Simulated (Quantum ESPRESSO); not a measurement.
**KBr (Pm-3m) under strain**

```
KBr
1.0
    4.04350     0.00000     0.00000
    0.00000     4.04350     0.00000
    0.00000     0.00000     4.04350
K Br
1 1
Direct
  0.00000   0.00000   0.00000
  0.50000   0.50000   0.50000
```
The cell was made here from a computed Materials Project entry: atoms relaxed in the unchanged cell (PBE without dispersion, pw.x of a modified build of Quantum ESPRESSO, symmetry kept). The parent is KBr in Pm-3m; whether this form has been observed was not checked. Stability against distortions was not tested.

The last row's change in full: strained by +2 % along the cube axis and by -1 % across it, atoms relaxed (PBE, pw.x of Quantum ESPRESSO); the other rows go along the same path.

Method: field gradients by a PBE PAW density (pw.x of Quantum ESPRESSO, JTH datasets) with the all-electron reconstruction of Petrilli and co-workers, 20 Ha, k-mesh 6×6×6 through Γ. Values are those of the named site's first atom. Cores are frozen. Against all-electron runs on small test molecules, this scheme's |Vzz| missed by +10 % on K, −5 % on Br.

Unchanged cell: Vzz K (a.u.) = 0.000, Vzz Br (a.u.) = 0.000.

Task: How do these values move along the path (axial strain (%): -2, -1, +1, +2)?

Result: 
```json
[
 {"axial strain (%)": "-2", "Vzz K (a.u.)": "0.029", "Vzz Br (a.u.)": "-0.167"},
 {"axial strain (%)": "-1", "Vzz K (a.u.)": "0.015", "Vzz Br (a.u.)": "-0.083"},
 {"axial strain (%)": "0", "Vzz K (a.u.)": "0.000", "Vzz Br (a.u.)": "0.000"},
 {"axial strain (%)": "+1", "Vzz K (a.u.)": "-0.015", "Vzz Br (a.u.)": "0.082"},
 {"axial strain (%)": "+2", "Vzz K (a.u.)": "-0.029", "Vzz Br (a.u.)": "0.164"}
]
```

As single numbers, gradients under 0.02 a.u. lie near what cutoff and mesh leave (some 0.003 a.u. in our sweeps); these rows share cutoff and mesh counts, so their differences are steadier.
